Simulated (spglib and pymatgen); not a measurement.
## CoPPd in P4/nmm

Space group P4/nmm, origin choice 1 (No. 129); a = b = 3.5890 Å, c = 5.7942 Å, α = β = γ = 90.00°

```csv
atom,site,symmetry,x,y,z
Co,2a,-4m2,0.0000,0.0000,0.0000
P,2c,4mm,0.5000,0.0000,0.2192
Pd,2c,4mm,0.0000,0.5000,0.3807
```

**Question.** Describe the stacking of atomic layers parallel to (110) and the surface mesh of an ideal cut.

**Answer.** Surface mesh 5.076 Å × 5.794 Å, angle 90.0°, area 29.41 Å². The stacking repeats (up to a lateral shift) every 2.538 Å. Layers (atoms within 0.1 Å grouped), per mesh:

```json
[
 {"layer": "1", "height (Å)": "0.00", "atoms": "P2 Pd2", "gap to next (Å)": "1.27"},
 {"layer": "2", "height (Å)": "1.27", "atoms": "Co2", "gap to next (Å)": "1.27"}
]
```

Coordinates from mp-1018673 of the Materials Project (computed, not measured). Worked out with spglib and pymatgen to 0.01 Å.
